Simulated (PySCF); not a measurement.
All values below come from PBE-D3(BJ)/def2-TZVP // PBE0-D4/def2-TZVP run with PySCF. Isolated molecules, 0 K electronic values unless said otherwise. One relaxed conformer stands for a flexible species; it need not be the lowest. Delta-SCF ions had no search for a lower state. Excitations are Tamm–Dancoff values on a coarser integration grid. The basis has no diffuse functions, so Rydberg states are missing or too high.

Reference species (SMILES): `O[SiH3]` (neutral, multiplicity 1).

| Property | Result |
|---|---|
| S1–T1 gap (TDA) | 0.35 eV |
| T1 excitation (TDA) | 6.15 eV |
| vertical ionisation energy (Delta-SCF) | 10.90 eV |

Changed species: `CO[SiH2]O` (C–O–Si–O torsion -164°, O–Si–O–H torsion 56°) (X = methoxy; the reference has X = H).

Task: Predict the effect on the S1–T1 gap (TDA), T1 excitation (TDA) and vertical ionisation energy (Delta-SCF).

Result: the S1–T1 gap (TDA) decreases by 0.17 eV, to 0.18 eV; the T1 excitation (TDA) increases by 0.06 eV, to 6.21 eV; the vertical ionisation energy (Delta-SCF) drops by 1.01 eV, to 9.89 eV.
